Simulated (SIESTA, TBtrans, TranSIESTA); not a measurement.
# Molecules between Ag chains

With the same Ag chains as leads, which molecules pass current best, and does length order them?

**Method.** SIESTA 5.4.2 with TranSIESTA and TBtrans: numerical atomic orbitals, PseudoDojo norm-conserving files converted to PSML, energy shift 0.01 Ry unless named, half-infinite leads by self-energies, 300 K. The conductance is the thermal mean of T(E) in units of G0 = 2e²/h for one cell. All rows: PBE, DZP, open boundaries.

What came out:

```tsv
row	bridge	relaxed	distance between chain ends (Å)	G (G0)	thermopower (µV/K)
1	methylbenzenedithiolate	no	9.4	0.603	27.8
2	cyanobenzenedithiolate	partly	9.5	0.439	58.9
3	1,5-naphthalenedithiolate	partly	9.7	0.421	35.2
4	1,3-benzenedithiolate	partly	7.6	0.0812	28.5
5	1,2-ethanediamine	yes	8.1	0.0122	2.78
6	1,4-butanediamine	no	10.2	0.00310	2.01
7	azulenedithiolate	yes	11.9	7.59e−4	18.5
8	thiophenedithiolate	no	8.2	7.23e−4	−1.74
9	butadienedithiolate	yes	10.0	3.57e−4	9.60
10	tetrafluorobenzenedithiolate	yes	9.4	2.68e−4	2.69
11	ethenedithiolate	yes	7.9	2.88e−5	−55.8
12	bithiophenedithiolate	partly	13.1	2.46e−5	−8.53
13	hexatrienedithiolate	yes	12.2	7.85e−6	16.9
```

What this shows: The conductance runs from 0.603 G0 (methylbenzenedithiolate) to 7.85e−6 G0 (hexatrienedithiolate), a factor of 77000; the bare chain has 1.00 channels at its Fermi level. 1 of the 13 pass over half of those channels and 9 under 2 %. Length alone doesn't order them: ln G against the distance between the chain ends has a correlation of −0.43. The thermopower is over +2 µV/K in rows 1, 2, 3, 4, 5, 6, 7, 9, 10 and 13, where T falls with energy, as on the tail of filled levels; it is under −2 µV/K in rows 11 and 12, where T rises, as towards empty levels.

**Limits.** Evenly spaced chains of single atoms are idealised leads; no spin-orbit coupling. Contact angles and anchors differ between rows. The chain ends lie in the molecule's plane in row 7, 8, 9, 10, 11, 12, 13, where symmetry keeps s-like lead channels off the π levels, so the order follows the build as much as the molecule. No row is spin-polarised. Some rows are relaxed and some keep typed bond lengths, so part of the order can come from that difference. Semilocal functionals place molecular levels too near the Fermi level. Of the 296 sessions of this class, the number left out whole is 172, for an early edition of the runs, faulty files, no convergence, a gapped lead or one at a band edge, G over 15 % from T(E_F), a Fermi level near vacuum, forces over 9 eV/Å or a relaxation far from its end, over 0.1 electron out of balance, couplings past the next layer or a poor join to the electrodes, a rerun that disagreed, or no guest. 89 sessions, partly the same, have records that are kept apart from joined tables.

Measured cost of this study's runs, whether or not they are used above (PBE, basis DZP), on shared hosts:

| program | run | formula | atoms | k-mesh | transverse mesh | hardware | runs | wall time |
| --- | --- | --- | --- | --- | --- | --- | --- | --- |
| SIESTA | SCF | Ag | 3 | 1×1×2 | 1×1 | 1 thread of Intel Xeon 6975P-C (Granite Rapids) | 1 | 22 s |
| TranSIESTA | SCF | Ag10H6C7S2 | 25 | 1×1×2 | 1×1 | 1 thread of Intel Xeon 6975P-C (Granite Rapids) | 1 | 2.9 min |
| TBtrans | transmission | Ag10H6C7S2 | 25 | 1×1×2 | 1×1 | 1 thread of Intel Xeon 6975P-C (Granite Rapids) | 1 | 5.8 s |
| SIESTA | SCF | Ag | 3 | 1×1×2 | 1×1 | 2 MPI ranks of Intel Xeon Platinum 8559C (Emerald Rapids) | 1 | 13 s |
| TranSIESTA | SCF | Ag10H3C7S2N | 23 | 1×1×2 | 1×1 | 2 MPI ranks of Intel Xeon Platinum 8559C (Emerald Rapids) | 1 | 65 s |
| TBtrans | transmission | Ag10H3C7S2N | 23 | 1×1×2 | 1×1 | 2 MPI ranks of Intel Xeon Platinum 8559C (Emerald Rapids) | 1 | 2.5 s |
| SIESTA | SCF | Ag | 3 | 1×1×2 | 1×1 | 2 MPI ranks of Intel Xeon 6975P-C (Granite Rapids) | 1 | 7.6 s |
| TranSIESTA | SCF | Ag5H3C5S | 28 | 1×1×2 | 1×1 | 2 MPI ranks of Intel Xeon 6975P-C (Granite Rapids) | 1 | 51 s |
| TBtrans | transmission | Ag5H3C5S | 28 | 1×1×2 | 1×1 | 2 MPI ranks of Intel Xeon 6975P-C (Granite Rapids) | 1 | 2.6 s |
| SIESTA | SCF | Ag | 3 | 1×1×2 | 1×1 | 2 MPI ranks of Intel Xeon Platinum 8259CL at 2.50GHz (Skylake/Cascade Lake) | 2 | 12 to 19 s each |
| TranSIESTA | SCF | Ag5H2C3S; Ag5H3C5S | 22 to 28 | 1×1×2 | 1×1 | 2 MPI ranks of Intel Xeon Platinum 8259CL at 2.50GHz (Skylake/Cascade Lake) | 2 | 2.2 to 2.6 min each |
| TBtrans | transmission | Ag5H2C3S; Ag5H3C5S | 22 to 28 | 1×1×2 | 1×1 | 2 MPI ranks of Intel Xeon Platinum 8259CL at 2.50GHz (Skylake/Cascade Lake) | 2 | 3.7 to 5.7 s each |
| SIESTA | relaxation | Ag5H4CN | 22 | 1×1×3 | – | 2 MPI ranks of Intel Xeon at 2.50GHz (Skylake/Cascade Lake) | 1 | 8.4 min |
| SIESTA | SCF | Ag | 3 | 1×1×2 | 1×1 | 2 MPI ranks of Intel Xeon at 2.50GHz (Skylake/Cascade Lake) | 1 | 18 s |
| TranSIESTA | SCF | Ag5H4CN | 22 | 1×1×2 | 1×1 | 2 MPI ranks of Intel Xeon at 2.50GHz (Skylake/Cascade Lake) | 1 | 1.9 min |
| TBtrans | transmission | Ag5H4CN | 22 | 1×1×2 | 1×1 | 2 MPI ranks of Intel Xeon at 2.50GHz (Skylake/Cascade Lake) | 1 | 5.6 s |
| SIESTA | SCF | Ag | 3 | 1×1×2 | 1×1 | 1 thread of Intel Xeon Platinum 8488C (Sapphire Rapids) | 1 | 25 s |
| TranSIESTA | SCF | Ag5H6C2N | 28 | 1×1×2 | 1×1 | 1 thread of Intel Xeon Platinum 8488C (Sapphire Rapids) | 1 | 97 s |
| TBtrans | transmission | Ag5H6C2N | 28 | 1×1×2 | 1×1 | 1 thread of Intel Xeon Platinum 8488C (Sapphire Rapids) | 1 | 5.6 s |
| SIESTA | relaxation | Ag5H3C5S | 28 | 1×1×3 | – | 2 MPI ranks of Intel Xeon Platinum 8259CL at 2.50GHz (Skylake/Cascade Lake) | 1 | 14 min |
| SIESTA | SCF | Ag | 3 | 1×1×2 | 1×1 | 2 MPI ranks of Intel Xeon Platinum 8375C at 2.90GHz (Ice Lake) | 3 | 9 to 10 s each |
| TranSIESTA | SCF | Ag10H2C4S3; Ag5H2C2S; Ag5H3C3S | 19 to 24 | 1×1×2 | 1×1 | 2 MPI ranks of Intel Xeon Platinum 8375C at 2.90GHz (Ice Lake) | 3 | 68 to 85 s each |
| TBtrans | transmission | Ag10H2C4S3; Ag5H2C2S; Ag5H3C3S | 19 to 24 | 1×1×2 | 1×1 | 2 MPI ranks of Intel Xeon Platinum 8375C at 2.90GHz (Ice Lake) | 3 | 2.2 to 3.1 s each |
| SIESTA | relaxation | Ag5H2C2S; Ag5H3C3S | 20 to 24 | 1×1×3 | – | 2 MPI ranks of Intel Xeon Platinum 8375C at 2.90GHz (Ice Lake) | 2 | 6.6 to 8.7 min each |
| SIESTA | relaxation | Ag5C3SF2 | 22 | 1×1×3 | – | 2 MPI ranks of AMD EPYC 9R45 (Zen 5) | 1 | 4.4 min |
| SIESTA | SCF | Ag | 3 | 1×1×2 | 1×1 | 2 MPI ranks of AMD EPYC 9R45 (Zen 5) | 1 | 6.7 s |
| TranSIESTA | SCF | Ag5C3SF2 | 22 | 1×1×2 | 1×1 | 2 MPI ranks of AMD EPYC 9R45 (Zen 5) | 1 | 55 s |
| TBtrans | transmission | Ag5C3SF2 | 22 | 1×1×2 | 1×1 | 2 MPI ranks of AMD EPYC 9R45 (Zen 5) | 1 | 1.8 s |
| SIESTA | relaxation | Ag5HCS | 16 | 1×1×3 | – | 2 MPI ranks of AMD EPYC 7R43 (Zen 3) | 1 | 3.7 min |
| SIESTA | SCF | Ag | 3 | 1×1×2 | 1×1 | 2 MPI ranks of AMD EPYC 7R43 (Zen 3) | 1 | 12 s |
| TranSIESTA | SCF | Ag5HCS | 16 | 1×1×2 | 1×1 | 2 MPI ranks of AMD EPYC 7R43 (Zen 3) | 1 | 75 s |
| TBtrans | transmission | Ag5HCS | 16 | 1×1×2 | 1×1 | 2 MPI ranks of AMD EPYC 7R43 (Zen 3) | 1 | 2.4 s |
| SIESTA | SCF | Ag | 3 | 1×1×2 | 1×1 | 4 MPI ranks of Intel Xeon Platinum 8259CL at 2.50GHz (Skylake/Cascade Lake) | 1 | 7.3 s |
| TranSIESTA | SCF | Ag5H2C4S2 | 26 | 1×1×2 | 1×1 | 4 MPI ranks of Intel Xeon Platinum 8259CL at 2.50GHz (Skylake/Cascade Lake) | 1 | 69 s |
| TBtrans | transmission | Ag5H2C4S2 | 26 | 1×1×2 | 1×1 | 4 MPI ranks of Intel Xeon Platinum 8259CL at 2.50GHz (Skylake/Cascade Lake) | 1 | 3.4 s |

Each time is that of one step. Some steps read the files of earlier runs, which need not all be listed here.

[Logs are printed without paths, hosts, clocks, repeated set-up lines and the standing remarks that a program may print on its own settings, such as how far it seeks lower states.]
